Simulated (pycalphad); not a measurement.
Computed with pycalphad from the COST 507 light-alloy database (1999), at 1 atm. The database dates from 1999; later assessments differ in places, in temperatures and in the compounds included. Amounts are mole fractions of atoms.

**Question.** Give the equilibrium state of Al-0.5873Li-10.01Cu (wt.%) at 620 K.

**Answer.** fcc, fraction 0.869, with 0.40 Li, 0.65 Cu wt.%; ALCULI_TB, fraction 0.131, with 1.5 Li, 54.8 Cu wt.%.

**Question.** Give the equilibrium state of Al-0.5873Li-10.01Cu (wt.%) at 580 K.

**Answer.** fcc, fraction 0.863, with 0.33 Li, 0.38 Cu wt.%; ALCULI_TB, fraction 0.125, with 1.5 Li, 54.8 Cu wt.%; ALCULI_T1, fraction 0.011, with 5.6 Li, 51.1 Cu wt.%.

Database names, with the compositions (at.%) that they take in these runs: ALCULI_TB: Al 60 Cu 32 Li 8; ALCULI_T1: Al 50 Li 25 Cu 25.
